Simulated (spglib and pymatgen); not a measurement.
**K$_{2}$RbTmV$_{2}$O$_{8}$ structure problem**

```
CELL_PARAMETERS angstrom
      5.97246     0.00000     0.00000
     -2.98623     5.17230     0.00000
      0.00000     0.00000     7.81178
ATOMIC_POSITIONS crystal
  K  0.33333 0.66667 0.70251
  K  0.66667 0.33333 0.29749
  Rb 0.00000 0.00000 0.00000
  Tm 0.00000 0.00000 0.50000
  V  0.33333 0.66667 0.25401
  V  0.66667 0.33333 0.74599
  O  0.33333 0.66667 0.03808
  O  0.66667 0.33333 0.96192
  O  0.17260 0.82740 0.32999
  O  0.82740 0.17260 0.67001
  O  0.17260 0.34520 0.32999
  O  0.82740 0.65480 0.67001
  O  0.65480 0.82740 0.32999
  O  0.34520 0.17260 0.67001
```

### Question
Write the same structure as an XYZ file.

### Answer

```xyz
14
Lattice="5.9725 0.0000 0.0000 -2.9862 5.1723 0.0000 0.0000 0.0000 7.8118" Properties=species:S:1:pos:R:3 pbc="T T T"
K      0.0000     3.4482     5.4879
K      2.9862     1.7241     2.3239
Rb     0.0000     0.0000     0.0000
Tm     0.0000     0.0000     3.9059
V      0.0000     3.4482     1.9843
V      2.9862     1.7241     5.8275
O      0.0000     3.4482     0.2975
O      2.9862     1.7241     7.5143
O     -1.4400     4.2796     2.5778
O      4.4262     0.8927     5.2340
O      0.0000     1.7855     2.5778
O      2.9862     3.3868     5.2340
O      1.4400     4.2796     2.5778
O      1.5463     0.8927     5.2340
```

The structure is the DFT-relaxed one (GGA, GGA+U or r2SCAN) of Materials Project entry mp-1211717. (spglib and pymatgen; tolerance 0.01 Å.)
